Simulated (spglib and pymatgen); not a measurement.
Space group Pmmn, origin choice 1 (No. 59); a = 3.1546 Å, b = 4.3971 Å, c = 3.0966 Å, α = β = γ = 90.00°

```
atom  site  symmetry       x       y       z
----  ----  --------  ------  ------  ------
Mn      2b       mm2  0.0000  0.5000  0.2717
O       2a       mm2  0.0000  0.0000  0.2362
```

The cell is strained by +2 % along [110]; perpendicular directions and fractional coordinates are kept.

What space group results, and how do the sites split?

Monoclinic, point group 2/m (order 4, from 8), Pearson symbol mP4. (No energy is implied.) Sites in one of the equivalent settings:

Space group P2/c (No. 13); a = 3.1762 Å, b = 3.0966 Å, c = 5.4228 Å, α = 90.00°, β = 124.77°, γ = 90.00°

```tsv
atom	site	symmetry	x	y	z
Mn	2f	2	0.5000	0.7283	0.2500
O	2e	2	0.0000	0.2362	0.2500
```

Coordinates from mp-1232659 of the Materials Project (computed, not measured). Analysis: spglib and pymatgen, 0.01 Å.
